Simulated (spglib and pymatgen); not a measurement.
Simulated powder pattern, Cu Kα, λ = 1.54184 Å (kinematic, ideal powder, no thermal factors, no anomalous dispersion; the 14 strongest lines at most, above 1 %, up to 2θ = 90°):

```csv
2θ (°),I/Imax (%)
20.40,100
23.63,28
24.76,53
26.94,21
32.50,14
33.84,29
36.95,24
36.98,21
37.77,18
39.24,19
41.46,20
41.47,18
43.08,15
47.61,13
```

### Question
To which candidate does the pattern belong?
A. WSCl4, P-1 (No. 2), a = 6.2304 Å, b = 7.1752 Å, c = 8.3735 Å, α = 75.99°, β = 68.84°, γ = 85.18°
B. Gd2SCl4, C2/c (No. 15), a = 15.2105 Å, b = 6.3753 Å, c = 6.9537 Å, α = γ = 90.00°, β = 97.97°
C. SmGdS2, R-3m, hexagonal axes (No. 166), a = b = 3.9765 Å, c = 19.5191 Å, α = β = 90.00°, γ = 120.00°
D. Gd2SO2, P-3m1 (No. 164), a = b = 3.8549 Å, c = 6.6675 Å, α = β = 90.00°, γ = 120.00°

### Answer
B, Gd2SCl4, C2/c (No. 15), a = 15.2105 Å, b = 6.3753 Å, c = 6.9537 Å, α = γ = 90.00°, β = 97.97°

Other candidates: WSCl4, DFT-relaxed, Materials Project mp-1205307; SmGdS2, DFT-relaxed, Materials Project mp-1219007; Gd2SO2, DFT-relaxed, Materials Project mp-4805.

Coordinates from mp-865182 of the Materials Project (computed, not measured). (spglib and pymatgen; tolerance 0.01 Å.)
